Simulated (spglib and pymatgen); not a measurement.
```
BaHg
1.0
    4.17876     0.00000     0.00000
    0.00000     4.17876     0.00000
    0.00000     0.00000     4.17876
Ba Hg
1 1
Cartesian
  0.00000   0.00000   0.00000
  2.08938   2.08938   2.08938
```

Task: Give the reciprocal lattice vectors (with 2π) and the volume of the Brillouin zone.

Result: rows in 1/Å:
```
1.5036  0.0000  0.0000
0.0000  1.5036  0.0000
0.0000  0.0000  1.5036
```

Zone volume 3.399 Å⁻³.

Task: How many irreducible k-points remain of a Γ-centred 8×8×8 mesh, with time reversal?

Result: 35 of 512.

The structure is the DFT-relaxed one (GGA, GGA+U or r2SCAN) of Materials Project entry mp-2197. (spglib and pymatgen; tolerance 0.01 Å.)
